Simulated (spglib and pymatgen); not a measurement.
Hf₃As: one structure

Consider the following.

```
Hf3As
1.0
    7.69839    -2.69087     0.00000
    7.69839     2.69087     0.00000
   -0.07914     0.00000    15.32345
Hf As
24 8
Direct
  0.95540   0.87860   0.30800
  0.04460   0.12140   0.69200
  0.12140   0.04460   0.19200
  0.87860   0.95540   0.80800
  0.53870   0.57710   0.33330
  0.46130   0.42290   0.66670
  0.42290   0.46130   0.16670
  0.57710   0.53870   0.83330
  0.52810   0.95030   0.40520
  0.47190   0.04970   0.59480
  0.04970   0.47190   0.09480
  0.95030   0.52810   0.90520
  0.12110   0.56870   0.48940
  0.87890   0.43130   0.51060
  0.43130   0.87890   0.01060
  0.56870   0.12110   0.98940
  0.29670   0.80210   0.51660
  0.70330   0.19790   0.48340
  0.19790   0.70330   0.98340
  0.80210   0.29670   0.01660
  0.47030   0.99730   0.80140
  0.52970   0.00270   0.19860
  0.00270   0.52970   0.69860
  0.99730   0.47030   0.30140
  0.57910   0.66510   0.66750
  0.42090   0.33490   0.33250
  0.33490   0.42090   0.83250
  0.66510   0.57910   0.16750
  0.06220   0.10600   0.37170
  0.93780   0.89400   0.62830
  0.89400   0.93780   0.12830
  0.10600   0.06220   0.87170
```

Reduce this cell to its standard setting and name the space group.

Monoclinic, point group 2/m, Pearson symbol mS64; the primitive cell holds 32 atoms. Sites, in one of the equivalent choices of origin:

Space group C2/c (No. 15); a = 15.3968 Å, b = 5.3817 Å, c = 15.3237 Å, α = γ = 90.00°, β = 90.30°

| atom | site | symmetry | x | y | z |
|---|---|---|---|---|---|
| Hf | 8f | 1 | 0.0830 | 0.0384 | 0.1920 |
| Hf | 8f | 1 | 0.0579 | 0.4808 | 0.3333 |
| Hf | 8f | 1 | 0.2392 | 0.2889 | 0.4052 |
| Hf | 8f | 1 | 0.1551 | 0.2762 | 0.0106 |
| Hf | 8f | 1 | 0.0494 | 0.2473 | 0.5166 |
| Hf | 8f | 1 | 0.2662 | 0.2635 | 0.1986 |
| As | 8f | 1 | 0.3779 | 0.0430 | 0.3325 |
| As | 8f | 1 | 0.0841 | 0.0219 | 0.8717 |

The structure is the DFT-relaxed one (GGA, GGA+U or r2SCAN) of Materials Project entry mp-582067. Worked out with spglib and pymatgen to 0.01 Å.
